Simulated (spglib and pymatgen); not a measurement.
Space group Pnma (No. 62); a = 8.019 Å, b = 5.986 Å, c = 10.507 Å, α = 90.00°, β = 90.00°, γ = 90.00°

```json
[
 {"atom": "Rb", "site": "4c", "symmetry": ".m.", "x": "0.1554", "y": "0.7500", "z": "0.0821"},
 {"atom": "Ba", "site": "4c", "symmetry": ".m.", "x": "0.0022", "y": "0.2500", "z": "0.3082"},
 {"atom": "Mn", "site": "4c", "symmetry": ".m.", "x": "0.2285", "y": "0.7500", "z": "0.4152"},
 {"atom": "O", "site": "8d", "symmetry": "1", "x": "0.2087", "y": "0.0120", "z": "0.8367"},
 {"atom": "O", "site": "4c", "symmetry": ".m.", "x": "0.0149", "y": "0.7500", "z": "0.4234"},
 {"atom": "O", "site": "4c", "symmetry": ".m.", "x": "0.1949", "y": "0.2500", "z": "0.0689"}
]
```

Task: Expand the sites to the full conventional cell.

Result: 28 atoms, in fractional coordinates:

| atom | x | y | z |
|---|---|---|---|
| Rb | 0.1554 | 0.7500 | 0.0821 |
| Rb | 0.3446 | 0.2500 | 0.5821 |
| Rb | 0.6554 | 0.7500 | 0.4179 |
| Rb | 0.8446 | 0.2500 | 0.9179 |
| Ba | 0.0022 | 0.2500 | 0.3082 |
| Ba | 0.4978 | 0.7500 | 0.8082 |
| Ba | 0.5022 | 0.2500 | 0.1918 |
| Ba | 0.9978 | 0.7500 | 0.6918 |
| Mn | 0.2285 | 0.7500 | 0.4152 |
| Mn | 0.2715 | 0.2500 | 0.9152 |
| Mn | 0.7285 | 0.7500 | 0.0848 |
| Mn | 0.7715 | 0.2500 | 0.5848 |
| O | 0.2087 | 0.0120 | 0.8367 |
| O | 0.2087 | 0.4880 | 0.8367 |
| O | 0.2913 | 0.5120 | 0.3367 |
| O | 0.2913 | 0.9880 | 0.3367 |
| O | 0.7087 | 0.0120 | 0.6633 |
| O | 0.7087 | 0.4880 | 0.6633 |
| O | 0.7913 | 0.5120 | 0.1633 |
| O | 0.7913 | 0.9880 | 0.1633 |
| O | 0.0149 | 0.7500 | 0.4234 |
| O | 0.4851 | 0.2500 | 0.9234 |
| O | 0.5149 | 0.7500 | 0.0766 |
| O | 0.9851 | 0.2500 | 0.5766 |
| O | 0.1949 | 0.2500 | 0.0689 |
| O | 0.3051 | 0.7500 | 0.5689 |
| O | 0.6949 | 0.2500 | 0.4311 |
| O | 0.8051 | 0.7500 | 0.9311 |

The structure is the DFT-relaxed one (GGA, GGA+U or r2SCAN) of Materials Project entry mp-17445. By spglib and pymatgen, symprec 0.01 Å.
